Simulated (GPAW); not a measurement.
# Work function of Mg/Au(100) at several levels

Wanted: work functions and dipole of Mg/Au(100), with the cost of each level.

Program: GPAW 26.7.0. Level of theory: GPAW, PAW setups; slab in vacuum, relaxation, in the first sound run; inputs show where later runs differ. Results are calculated unless marked as measured.

### 1. Set-up

The cell holds 5 atoms: 4 Au and 1 Mg. Cell: a = 2.885 Å, b = 2.885 Å, c = 22.193 Å, α = 90.0°, β = 90.0°, γ = 90.0°. Vacuum lies along c.

### 2. Relaxation

Forces are removed first; all later runs use this geometry. The lowest 2 atoms are held at bulk positions and keep their forces.

Contents of run.py:

```python
import json
import numpy as np
from ase import Atoms
from ase.constraints import FixAtoms
from ase.optimize import BFGS
from gpaw import GPAW, PW

slab = Atoms(
    ['Au', 'Au', 'Au', 'Au', 'Mg'],
    positions=[
        [1.44250, 1.44250, 7.00000],
        [0.00000, 0.00000, 9.04000],
        [1.44250, 1.44250, 11.08000],
        [0.00000, 0.00000, 13.12000],
        [1.44250, 1.44250, 15.19311]],
    cell=[[2.885, 0.0, 0.0], [0.0, 2.885, 0.0], [0.0, 0.0, 22.19311]],
    pbc=[True, True, False])

slab.calc = GPAW(mode=PW(400), xc='PBE', kpts={'size': (11, 11, 1), 'gamma': True},
                 occupations={'name': 'fermi-dirac', 'width': 0.1}, nbands='200%',
                 convergence={'density': 1e-05}, maxiter=200,
                 poissonsolver={'dipolelayer': 'xy'},
                 symmetry={'tolerance': 1e-3, 'extra_ids': [1, 1, 0, 0, 0]}, txt='slab.txt')
result = {}
slab.set_constraint(FixAtoms([0, 1]))
path = []
opt = BFGS(slab, maxstep=0.2)
opt.attach(lambda: path.append((slab.get_potential_energy(), slab.positions.tolist(), slab.get_forces().tolist())))
result['relaxed'] = bool(opt.run(fmax=0.03, steps=40))
result['path'] = path
energy = slab.get_potential_energy()
fermi = slab.calc.get_fermi_level()
v = slab.calc.get_electrostatic_potential().mean((0, 1)) - fermi
n = slab.calc.get_pseudo_density().mean((0, 1))
L = slab.cell[2, 2]
z = np.arange(len(v)) * L / len(v)
low, high = slab.positions[:, 2].min(), slab.positions[:, 2].max()
below, above = np.interp([low - 4.8, high + 4.8], z, v)
slopes = [np.interp(x, z, np.gradient(v, z)) for x in (low - 4.8, high + 4.8)]
eps = np.array([[slab.calc.get_eigenvalues(k, s) for k in range(len(slab.calc.get_ibz_k_points()))]
                for s in range(slab.calc.get_number_of_spins())]) - fermi
top, bottom = eps[eps < 0].max(), eps[eps > 0].min()
dipole = slab.get_dipole_moment()[2]
print(f'energy {energy:.4f} eV, Fermi level {fermi:.4f} eV, dipole {dipole:.5f} e A')
print(f'potential 4.8 A off the faces, from the Fermi level: lower {below:.4f} eV, upper {above:.4f} eV')
print(f'slope of the potential there: lower {slopes[0]:.5f}, upper {slopes[1]:.5f} eV/A')
print(f'nearest levels on the mesh: {top:.4f} and {bottom:.4f} eV')
print('magnetic moment', round(slab.get_magnetic_moment(), 3))
result.update(energy=energy, fermi=fermi, dipole=dipole, below=below, above=above, slopes=slopes, edges=[top, bottom],
              z=z.tolist(), v=v.tolist(), n=n.tolist(), positions=slab.positions.tolist(),
              forces=slab.get_forces(apply_constraint=False).tolist(), moments=slab.get_magnetic_moments().tolist())
json.dump(result, open('result.json', 'w'))
```

On the command line:

```console
> OMP_NUM_THREADS=1 OPENBLAS_NUM_THREADS=1 python run.py
```

Log:

```text
Step          Energy          fmax
BFGS:    0      -13.595947        1.035229
BFGS:    1      -13.611690        0.919738
BFGS:    2      -13.670505        0.422668
BFGS:    3      -13.673969        0.419854
BFGS:    4      -13.684090        0.293547
BFGS:    5      -13.690628        0.275919
BFGS:    6      -13.694610        0.251281
BFGS:    7      -13.696075        0.222748
BFGS:    8      -13.699084        0.187608
BFGS:    9      -13.704546        0.232867
BFGS:   10      -13.711270        0.201969
BFGS:   11      -13.715458        0.117195
BFGS:   12      -13.716848        0.037514
BFGS:   13      -13.717024        0.004522
energy -13.6898 eV, Fermi level 1.7999 eV, dipole 0.04984 e A
potential 4.8 A off the faces, from the Fermi level: lower 5.0667 eV, upper 3.9722 eV
slope of the potential there: lower -0.00027, upper 0.00227 eV/A
nearest levels on the mesh: -0.0891 and 0.0182 eV
magnetic moment 0.0
```

The job ended after 22 min (1 thread of Arm Neoverse V1, shared host; peak memory 0.24 GiB).

Relaxation path:

| step | energy less that of the first step (eV) | largest force (eV/Å) |
| --- | --- | --- |
| 1 | 0.0000 | 1.0352 |
| 2 | -0.0158 | 0.9197 |
| 3 | -0.0750 | 0.4227 |
| 4 | -0.0784 | 0.4199 |
| 5 | -0.0883 | 0.2935 |
| 6 | -0.0946 | 0.2759 |
| 7 | -0.0985 | 0.2513 |
| 8 | -0.0999 | 0.2227 |
| 9 | -0.1029 | 0.1876 |
| 10 | -0.1083 | 0.2329 |
| 11 | -0.1150 | 0.2020 |
| 12 | -0.1191 | 0.1172 |
| 13 | -0.1206 | 0.0375 |
| 14 | -0.1208 | 0.0045 |

The atoms that moved most (Å):

| atom | dx | dy | dz | length |
| --- | --- | --- | --- | --- |
| Au4 | 0.000 | 0.000 | 0.318 | 0.318 |
| Mg5 | 0.000 | 0.000 | 0.180 | 0.180 |
| Au3 | 0.000 | 0.000 | 0.123 | 0.123 |

Final coordinates:

```xyz
5
Lattice="2.8850 0.0000 0.0000 0.0000 2.8850 0.0000 0.0000 0.0000 22.1931" Properties=species:S:1:pos:R:3
Au    1.4425    1.4425    7.0000
Au    0.0000    0.0000    9.0400
Au    1.4425    1.4425   11.2034
Au    0.0000    0.0000   13.4382
Mg    1.4425    1.4425   15.3726
```

This step gave:

```yaml
dipole_along_the_normal: 0.04984 e·Å
levels_nearest_the_fermi_level_on_the_mesh: -0.08914, 0.01823 eV from the Fermi level
upper_work_function: 3.972 eV
lower_work_function: 5.067 eV
```

The electrostatic potential energy of an electron (without an applied field's), less the Fermi level, planar mean by z:

z (Å), electrostatic potential energy of an electron (without an applied field's), less the Fermi level, planar mean (eV) and a bar from the least value:
```
      0.0        4.5 #############################
      0.5        5.1 ##############################
      1.0        5.1 ##############################
      1.5        5.1 ##############################
      2.0        5.1 ##############################
      2.5        5.1 ##############################
      3.0        5.1 ##############################
      3.5        5.1 ##############################
      4.0        5.1 ##############################
      4.5        5.0 ##############################
      5.0        4.9 ##############################
      5.5        4.2 #############################
      6.0        1.5 ##########################
      6.5       -8.6 ##############
      7.0      -19.3 #
      7.5       -9.1 #############
      8.0       -1.4 ######################
      8.5       -8.3 ##############
      9.0      -19.6 
      9.5      -10.4 ############
     10.0       -0.9 #######################
     10.5       -4.2 ###################
     11.0      -17.4 ###
     11.5      -15.1 ######
     12.0       -2.5 #####################
     12.5       -1.0 #######################
     13.0      -11.4 ##########
     13.5      -20.0 
     14.0       -8.4 ##############
     14.5       -2.4 #####################
     15.0       -7.0 ################
     15.5      -10.4 ###########
     16.0       -3.6 ####################
     16.5        0.8 #########################
     17.0        2.8 ###########################
     17.5        3.6 ############################
     18.0        3.8 #############################
     18.5        3.9 #############################
     19.0        4.0 #############################
     19.5        4.0 #############################
     20.0        4.0 #############################
     20.5        4.0 #############################
     21.0        4.0 #############################
     21.5        4.0 #############################
     22.0        4.2 #############################
```

The pseudo valence density, planar mean oscillates, so the rows of the table below give means over windows of 2.11 Å about each position, cut where the curve ends. Its maxima inside the range that stand out by 2 % of the span (Å: e/Å³): 7.0: 1.11, 9.1: 1.11, 11.2: 1.12, 13.5: 1.09, 15.4: 1.62. Its minima: 8.0: 0.335, 10.1: 0.283, 12.3: 0.257, 14.6: 0.221.

Pseudo valence density, planar mean against z; means over each step:

| z (Å) | pseudo valence density, planar mean (e/Å³) |
| --- | --- |
| 1.05 | 0 |
| 3.17 | 1.8e-4 |
| 5.28 | 0.0711 |
| 7.39 | 0.634 |
| 9.50 | 0.617 |
| 11.61 | 0.605 |
| 13.72 | 0.610 |
| 15.83 | 0.530 |
| 17.94 | 0.00797 |
| 20.05 | 9.2e-5 |

The relaxation lowered the energy of the cell by 0.121 eV (energies extrapolated to zero smearing; the optimiser's log prints free energies). The largest force left on a free atom is 0.0045 eV/Å.

### 3. Plane waves, PBE

The work function is the vacuum plateau of the electrostatic potential less the Fermi level; a dipole layer lets the two faces have plateaus of their own.

This step: GPAW, PAW setups; slab in vacuum (GPAW 26.7.0).

Edit run.py of step 2 so:

```diff
@@ -3,4 +3,2 @@
 from ase import Atoms
-from ase.constraints import FixAtoms
-from ase.optimize import BFGS
 from gpaw import GPAW, PW
@@ -12,5 +10,5 @@
         [0.00000, 0.00000, 9.04000],
-        [1.44250, 1.44250, 11.08000],
-        [0.00000, 0.00000, 13.12000],
-        [1.44250, 1.44250, 15.19311]],
+        [1.44250, 1.44250, 11.20341],
+        [-0.00000, -0.00000, 13.43824],
+        [1.44250, 1.44250, 15.37262]],
     cell=[[2.885, 0.0, 0.0], [0.0, 2.885, 0.0], [0.0, 0.0, 22.19311]],
@@ -22,10 +20,4 @@
                  poissonsolver={'dipolelayer': 'xy'},
-                 symmetry={'tolerance': 1e-3, 'extra_ids': [1, 1, 0, 0, 0]}, txt='slab.txt')
+                 symmetry={'tolerance': 1e-3}, txt='slab.txt')
 result = {}
-slab.set_constraint(FixAtoms([0, 1]))
-path = []
-opt = BFGS(slab, maxstep=0.2)
-opt.attach(lambda: path.append((slab.get_potential_energy(), slab.positions.tolist(), slab.get_forces().tolist())))
-result['relaxed'] = bool(opt.run(fmax=0.03, steps=40))
-result['path'] = path
 energy = slab.get_potential_energy()
```

Log:

```text
energy -13.6898 eV, Fermi level 1.7999 eV, dipole 0.05013 e A
potential 4.8 A off the faces, from the Fermi level: lower 5.0671 eV, upper 3.9717 eV
slope of the potential there: lower -0.00031, upper 0.00230 eV/A
nearest levels on the mesh: -0.0891 and 0.0181 eV
magnetic moment 0.0
```

Elapsed: 94 s, on 1 thread; peak memory 0.24 GiB.

Numbers from this step:

* dipole along the normal: 0.05013 e·Å
* levels nearest the Fermi level on the mesh: -0.08909, 0.01814 eV from the Fermi level

The electrostatic potential energy of an electron (without an applied field's), less the Fermi level, planar mean oscillates, so the rows of the table below give means over windows of 2.11 Å about each position, cut where the curve ends. Its maxima inside the range that stand out by 2 % of the span (Å: eV): 1.6: 5.07, 8.0: -1.38, 10.1: -0.427, 12.4: -0.173, 14.5: -2.33. Its minima: 7.0: -19.4, 9.1: -19.7, 11.2: -19.8, 13.4: -20.3, 15.4: -10.9.

The electrostatic potential energy of an electron (without an applied field's), less the Fermi level, planar mean by z; means over each step:

z (Å), electrostatic potential energy of an electron (without an applied field's), less the Fermi level, planar mean (eV) and a bar from the least value:
```
     1.05        5.0 ##############################
     3.17        5.1 ##############################
     5.28        3.5 ###########################
     7.39       -9.4 #
     9.50       -9.2 ##
    11.61       -9.0 ##
    13.72      -10.1 
    15.83       -4.5 ###########
    17.94        3.6 ###########################
    20.05        4.0 ############################
```

The pseudo valence density, planar mean by z:

z (Å), pseudo valence density, planar mean (e/Å³) and a bar from the least value:
```
     0.00       0.00 
     0.63       0.00 
     1.27       0.00 
     1.69       0.00 
     2.32       0.00 
     2.96       0.00 
     3.59       0.00 
     4.23       0.00 
     4.65       0.00 
     5.28       0.02 
     5.92       0.14 ###
     6.55       0.61 ###########
     7.19       0.99 ##################
     7.82       0.37 #######
     8.24       0.38 #######
     8.88       1.02 ###################
     9.51       0.60 ###########
    10.15       0.28 #####
    10.78       0.66 ############
    11.20       1.12 #####################
    11.84       0.44 ########
    12.47       0.27 #####
    13.10       0.78 ##############
    13.74       0.84 ################
    14.16       0.41 #######
    14.80       0.26 #####
    15.43       1.62 ##############################
    16.06       0.11 ##
    16.70       0.04 #
    17.33       0.01 
    17.75       0.01 
    18.39       0.00 
    19.02       0.00 
    19.66       0.00 
    20.29       0.00 
    20.71       0.00 
    21.35       0.00 
    21.98       0.00
```

Force by atom:

| atom | x (eV/Å) | y (eV/Å) | z (eV/Å) | size |
| --- | --- | --- | --- | --- |
| Au1 | 0.000 | 0.000 | -0.410 | 0.410 |
| Au2 | 0.000 | 0.000 | 0.413 | 0.413 |
| Au3 | 0.000 | 0.000 | -0.001 | 0.001 |
| Au4 | 0.000 | 0.000 | 0.003 | 0.003 |
| Mg5 | 0.000 | 0.000 | -0.005 | 0.005 |

The potential is flat to 0.002 eV/Å where it is read, so the vacuum is wide enough.

### 4. Self-consistent run: xc = "revPBE"

The same geometry under revPBE, to see how far the functional moves the levels against the vacuum.

Edit run.py of step 3 so:

```diff
@@ -16,3 +16,3 @@
 
-slab.calc = GPAW(mode=PW(400), xc='PBE', kpts={'size': (11, 11, 1), 'gamma': True},
+slab.calc = GPAW(mode=PW(400), xc='revPBE', kpts={'size': (11, 11, 1), 'gamma': True},
                  occupations={'name': 'fermi-dirac', 'width': 0.1}, nbands='200%',
```

Log:

```text
energy -11.6724 eV, Fermi level 1.8991 eV, dipole 0.04540 e A
potential 4.8 A off the faces, from the Fermi level: lower 4.9032 eV, upper 3.9106 eV
slope of the potential there: lower -0.00035, upper 0.00241 eV/A
nearest levels on the mesh: -0.0850 and 0.0174 eV
magnetic moment 0.0
```

Elapsed: 1.7 min, on 1 thread; peak memory 0.24 GiB.

Numbers from this step:

- dipole along the normal: 0.04540 e·Å
- levels nearest the Fermi level on the mesh: -0.08500, 0.01736 eV from the Fermi level
- upper work function: 3.911 eV
- lower work function: 4.903 eV

The electrostatic potential energy of an electron (without an applied field's), less the Fermi level, planar mean by z:

z (Å), electrostatic potential energy of an electron (without an applied field's), less the Fermi level, planar mean (eV) and a bar from the least value:
```
      0.0        4.4 #############################
      0.5        4.9 ##############################
      1.0        4.9 ##############################
      1.5        4.9 ##############################
      2.0        4.9 ##############################
      2.5        4.9 ##############################
      3.0        4.9 ##############################
      3.5        4.9 ##############################
      4.0        4.9 ##############################
      4.5        4.8 ##############################
      5.0        4.7 ##############################
      5.5        4.1 #############################
      6.0        1.4 ##########################
      6.5       -8.7 ##############
      7.0      -19.4 #
      7.5       -9.2 #############
      8.0       -1.5 ######################
      8.5       -8.4 ##############
      9.0      -19.7 
      9.5      -10.4 ############
     10.0       -1.0 #######################
     10.5       -4.3 ###################
     11.0      -17.5 ###
     11.5      -15.1 ######
     12.0       -2.6 #####################
     12.5       -1.1 #######################
     13.0      -11.4 ##########
     13.5      -20.0 
     14.0       -8.5 ##############
     14.5       -2.5 #####################
     15.0       -7.1 ################
     15.5      -10.5 ###########
     16.0       -3.7 ####################
     16.5        0.8 #########################
     17.0        2.7 ###########################
     17.5        3.5 ############################
     18.0        3.8 #############################
     18.5        3.9 #############################
     19.0        3.9 #############################
     19.5        3.9 #############################
     20.0        3.9 #############################
     20.5        3.9 #############################
     21.0        3.9 #############################
     21.5        3.9 #############################
     22.0        4.1 #############################
```

Table of pseudo valence density, planar mean by z:

z (Å), pseudo valence density, planar mean (e/Å³) and a bar from the least value:
```
     0.00       0.00 
     0.63       0.00 
     1.27       0.00 
     1.69       0.00 
     2.32       0.00 
     2.96       0.00 
     3.59       0.00 
     4.23       0.00 
     4.65       0.00 
     5.28       0.02 
     5.92       0.14 ###
     6.55       0.61 ###########
     7.19       0.99 ##################
     7.82       0.37 #######
     8.24       0.37 #######
     8.88       1.02 ###################
     9.51       0.60 ###########
    10.15       0.28 #####
    10.78       0.66 ############
    11.20       1.12 #####################
    11.84       0.44 ########
    12.47       0.27 #####
    13.10       0.78 ##############
    13.74       0.84 ################
    14.16       0.41 #######
    14.80       0.25 #####
    15.43       1.62 ##############################
    16.06       0.11 ##
    16.70       0.04 #
    17.33       0.01 
    17.75       0.01 
    18.39       0.00 
    19.02       0.00 
    19.66       0.00 
    20.29       0.00 
    20.71       0.00 
    21.35       0.00 
    21.98       0.00
```

Force by atom:

| atom | x (eV/Å) | y (eV/Å) | z (eV/Å) | size |
| --- | --- | --- | --- | --- |
| Au1 | 0.000 | 0.000 | -0.558 | 0.558 |
| Au2 | 0.000 | 0.000 | 0.426 | 0.426 |
| Au3 | 0.000 | 0.000 | 0.008 | 0.008 |
| Au4 | 0.000 | 0.000 | 0.007 | 0.007 |
| Mg5 | 0.000 | 0.000 | 0.117 | 0.117 |

The upper face's work function is 3.911 eV, against 3.972 eV in the first plane-wave PBE run at this geometry.

### 5. Self-consistent run: xc = "vdW-DF2"

The same geometry under vdW-DF2, to see how far the functional moves the levels against the vacuum (the van der Waals functionals take revPBE setups).

Edit run.py of step 4 so:

```diff
@@ -16,3 +16,3 @@
 
-slab.calc = GPAW(mode=PW(400), xc='revPBE', kpts={'size': (11, 11, 1), 'gamma': True},
+slab.calc = GPAW(mode=PW(400), xc='vdW-DF2', kpts={'size': (11, 11, 1), 'gamma': True},
                  occupations={'name': 'fermi-dirac', 'width': 0.1}, nbands='200%',
```

Log:

```text
energy -674.4561 eV, Fermi level 1.7975 eV, dipole 0.06030 e A
potential 4.8 A off the faces, from the Fermi level: lower 5.4147 eV, upper 4.0971 eV
slope of the potential there: lower -0.00094, upper 0.00461 eV/A
nearest levels on the mesh: -0.0609 and 0.0198 eV
magnetic moment 0.0
```

Run time: 3.7 min. Hardware: 1 thread; peak memory 0.35 GiB.

This step gave:

- dipole along the normal: 0.06030 e·Å
- levels nearest the Fermi level on the mesh: -0.06090, 0.01985 eV from the Fermi level
- upper work function: 4.097 eV
- lower work function: 5.415 eV

The electrostatic potential energy of an electron (without an applied field's), less the Fermi level, planar mean oscillates, so the rows of the table below give means over windows of 2.11 Å about each position, cut where the curve ends. Its maxima inside the range that stand out by 2 % of the span (Å: eV): 0.5: 5.42, 8.0: -1.78, 10.1: -0.831, 12.4: -0.572, 14.5: -2.58. Its minima: 7.0: -19.6, 9.1: -19.9, 11.2: -20.0, 13.4: -20.5, 15.3: -10.9.

The electrostatic potential energy of an electron (without an applied field's), less the Fermi level, planar mean by z; means over each step:

z (Å), electrostatic potential energy of an electron (without an applied field's), less the Fermi level, planar mean (eV) and a bar from the least value:
```
     1.05        5.4 ##############################
     3.17        5.4 ##############################
     5.28        3.7 ###########################
     7.39       -9.7 #
     9.50       -9.5 ##
    11.61       -9.3 ##
    13.72      -10.4 
    15.83       -4.5 ###########
    17.94        3.7 ###########################
    20.05        4.1 ############################
```

The upper face's work function is 4.097 eV, against 3.972 eV in the first plane-wave PBE run at this geometry.

[end of part 1 of 2]

[Logs are printed without paths, hosts, clocks, repeated set-up lines and the standing remarks that a program may print on its own settings, such as how far it seeks lower states.]

[Hosts, paths, dates, database ids (printed as entryN), source tags and the programs' standing remarks are cut or masked in the printed files.]
